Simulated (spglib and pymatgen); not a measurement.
# Co₂Ge in P6₃/mmc

Space group P6₃/mmc (No. 194); a = b = 4.0053 Å, c = 5.0150 Å, α = β = 90.00°, γ = 120.00°

| atom | site | symmetry | x | y | z |
|---|---|---|---|---|---|
| Co | 2d | -6m2 | 0.6667 | 0.3333 | 0.2500 |
| Co | 2a | -3m. | 0.0000 | 0.0000 | 0.0000 |
| Ge | 2c | -6m2 | 0.3333 | 0.6667 | 0.2500 |

Task: Describe the stacking of atomic layers parallel to (001) and the surface mesh of an ideal cut.

Result: Surface mesh 4.005 Å × 4.005 Å, angle 120.0°, area 13.89 Å². The stacking repeats (up to a lateral shift) every 5.015 Å. Layers (atoms within 0.1 Å grouped), per mesh:

```json
[
 {"layer": "1", "height (Å)": "0.00", "atoms": "Co", "gap to next (Å)": "1.25"},
 {"layer": "2", "height (Å)": "1.25", "atoms": "Co Ge", "gap to next (Å)": "1.25"},
 {"layer": "3", "height (Å)": "2.51", "atoms": "Co", "gap to next (Å)": "1.25"},
 {"layer": "4", "height (Å)": "3.76", "atoms": "Co Ge", "gap to next (Å)": "1.25"}
]
```

Structure: Materials Project mp-1667, relaxed with DFT. Analysis: spglib and pymatgen, 0.01 Å.
